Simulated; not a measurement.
This concerns the energy of the reaction as written. Reaction: 2 Ti (hcp) + 1/2 N2 (gas) + O2 (gas) → cell A. The sign is products less reactants.

Cell A: a stack of composition Ti2NO2 on the in-plane vectors of Ti (hcp, P6₃/mmc) (0001), but not a cut of that crystal, 5 atoms, hexagonal cell of 2.94 Å (7.5 Å²), symmetry P-3m1 within 0.02 Å, 4.5 Å thick under 16 Å of vacuum, so it may be strained; planes from bottom to top: O | Ti | N | Ti | O; foreign atoms: N bound to 6 Ti at 2.12 Å; two times O bound to 3 Ti at 1.95 Å; a model cell; partly filled levels (a metallic host or states in the gap) with PBE; spin state with PBE: run without spin, k-point mesh 18×18×1.
```yaml
crystal:
  lattice:
    - [2.93958, 0.00000, 0.00000]
    - [1.46979, 2.54575, 0.00000]
    - [0.00000, 0.00000, 20.27480]
  atoms:
    - { symbol: N, position: [0.00000, 0.00000, 0.50000] }
    - { symbol: Ti, position: [0.33333, 0.33333, 0.56289] }
    - { symbol: Ti, position: [0.66667, 0.66667, 0.43711] }
    - { symbol: O, position: [0.66667, 0.66667, 0.61075] }
    - { symbol: O, position: [0.33333, 0.33333, 0.38925] }
```

Reference: Ti (hcp, P6₃/mmc), 2 atoms in the cell, the relaxed perfect crystal repeated, atoms not moved again; spin state with PBE: run without spin, k-point mesh 18×18×10 on the run's own vectors.

Reference: an isolated N2 molecule (singlet) in a box of 11 × 11 × 13 Å.

Reference: an isolated O2 molecule (triplet) in a box of 11 × 11 × 13 Å.

Computed with an electronic-structure code (plane waves, PAW), its PAW set soft_1, cutoff 420 eV, 500 eV for r2SCAN. The structures are at rest with PBE, within the held lattices; other levels are single points on them. Neutral cells; Fermi-Dirac smearing of at most 0.10 eV in the solids, energies taken to zero width. The lattices are those relaxed with PBE or held as stated, so at other levels the solids can be strained, which adds to the spread. A dispersion term (D3(BJ), or D4 for r2SCAN) was computed beside these levels and is taken off wherever the name lacks it. Space groups of crystals are read within 0.01 Å. Static lattices, no vibrational contributions. Cells are local rest points, mostly with their start's symmetry. No correction for cell size. Cell A has symmetry P-3m1 within 0.02 Å and got no random move, so less symmetric positions, which may lie lower, weren't tried.

### Question
Estimate the value that PBE returns for this input.

### Answer
-11.90 eV, for 2 Ti (hcp) + 1/2 N2 (gas) + O2 (gas) → cell A.

### Question
How does the value move with the functional?

### Answer
| Level | value (eV) | less PBE |
|---|---|---|
| r2SCAN | -13.10 | -1.20 |

The levels shown span 1.20 eV, from r2SCAN (-13.10) to PBE (-11.90).

The program is a first-principles code.
